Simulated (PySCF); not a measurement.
Al(AsH2)(Me)(OH) (CH₆AlAsO), SMILES [Al]([AsH2])([OH])[CH3].

The structure is a stationary point at PBE0-D3(BJ)/def2-SVP. The structure was generated by enumeration; whether it is a known compound was not checked. The values are those of a single conformer.

Two levels are set side by side: PBE/def2-TZVP (PySCF) and CAM-B3LYP/def2-TZVP (PySCF). Same geometry, gas phase. Differences are taken from unrounded values.

```tsv
quantity	CAM-B3LYP
orbital gap (eV)	8.66
highest occupied level (eV)	-8.14
lowest empty level (eV)	0.52
dipole moment (D)	2.27
mean polarisability (bohr³)	73.1
```

**Question.** What does PBE give, and how far is it from CAM-B3LYP? (An estimate is asked for; the answer gives what the named calculation found.)

**Answer.** 
| quantity | PBE | PBE minus CAM-B3LYP |
|---|---|---|
| orbital gap (eV) | 4.69 | -3.97 |
| highest occupied level (eV) | -5.89 | 2.26 |
| lowest empty level (eV) | -1.20 | -1.72 |
| dipole moment (D) | 2.09 | -0.18 |
| mean polarisability (bohr³) | 77.3 | 4.2 |

PBE's occupied levels lie high since its potential decays too fast outside the molecule; exact exchange lowers them and widens the gap. PBE's more diffuse valence density responds more strongly to a field. Differences between two approximate levels are no errors against the true value.

Rough cost on one machine, each run with all the roots and properties that it gave: CAM-B3LYP against PBE within a factor of 2.
